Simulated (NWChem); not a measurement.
Molecule: C$_{2}$H$_{6}$O$_{2}$Si; SMILES O[SiH](C=C)O

```xyz
11

Si     0.0265    -0.4934    -0.3707
O     -1.5779    -0.5781     0.1298
O      1.0497    -1.5310     0.4673
C      0.7085     1.2170    -0.0530
C     -0.1003     2.2688     0.1889
H     -0.0478    -0.8758    -1.8191
H     -1.7100    -0.3008     1.0544
H      0.8963    -2.4758     0.2913
H      1.8024     1.3793    -0.0651
H     -1.1986     2.1517     0.2068
H      0.2860     3.2859     0.3761
```
Atoms are numbered in this order, from 1.

All runs: NWChem. Pople sets run with spherical d functions. Coordinates come from a PBE-D3(BJ)/def2-SVP optimisation. B3LYP is NWChem's, with the RPA form of VWN correlation. Atomic charges in e: unrestrained fits to the electrostatic potential beside Mulliken populations; buried atoms are poorly determined by the fit.

For level B3LYP/def2-SVP:

| Quantity | Result |
|---|---|
| ESP Si1 | 0.95 |
| Mulliken Si1 | 0.75 |
| ESP O2 | -0.68 |
| Mulliken O2 | -0.41 |
| ESP O3 | -0.71 |
| Mulliken O3 | -0.40 |
| Mulliken C4 | -0.23 |
| Mulliken C5 | -0.04 |

Question: How do the values read with level Hartree-Fock/6-31G* instead?

Answer: 
| Property | Result |
|---|---|
| ESP Si1 | 1.16 |
| Mulliken Si1 | 1.26 |
| ESP O2 | -0.80 |
| Mulliken O2 | -0.90 |
| ESP O3 | -0.82 |
| Mulliken O3 | -0.90 |
| Mulliken C4 | -0.44 |
| Mulliken C5 | -0.36 |
